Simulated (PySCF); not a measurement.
Gas-phase reaction: B₂H₆ + 3 F₂ = 2 BF₃ + 6 H

Energies from PySCF, thermal terms from the rigid-rotor harmonic-oscillator model, ideal gas at 1 bar. † marks an energy on the PBE0/def2-TZVP geometry and frequencies; other levels use their own. MP2 and CCSD(T) freeze the core. 6-31G* has spherical d functions here. Open shells (unrestricted): H (multiplicity 2); the rest are closed-shell singlets. B3LYP is the form with VWN-RPA correlation. MP2 isn't extrapolated to the basis-set limit. CCSD(T) isn't extrapolated to the basis-set limit.

```
level               ΔH°(298 K), kJ
------------------  --------------
B3LYP/6-31G*                     ?
BLYP/def2-TZVP†                  ?
CCSD(T)/def2-SVP†            -1086
HF/6-31G*                    -1522
HF/def2-TZVP†                    ?
MP2/def2-TZVPP†                  ?
PBE/def2-SVP                  -982
PBE/def2-TZVP†                -922
ωB97M-V/def2-TZVP†           -1002
ωB97X-V/def2-TZVP†            -980
```

Problem. Complete the blanks.

Solution. 
- B3LYP/6-31G*, ΔH°(298 K), kJ: -954
- BLYP/def2-TZVP†, ΔH°(298 K), kJ: -903
- HF/def2-TZVP†, ΔH°(298 K), kJ: -1533
- MP2/def2-TZVPP†, ΔH°(298 K), kJ: -1167
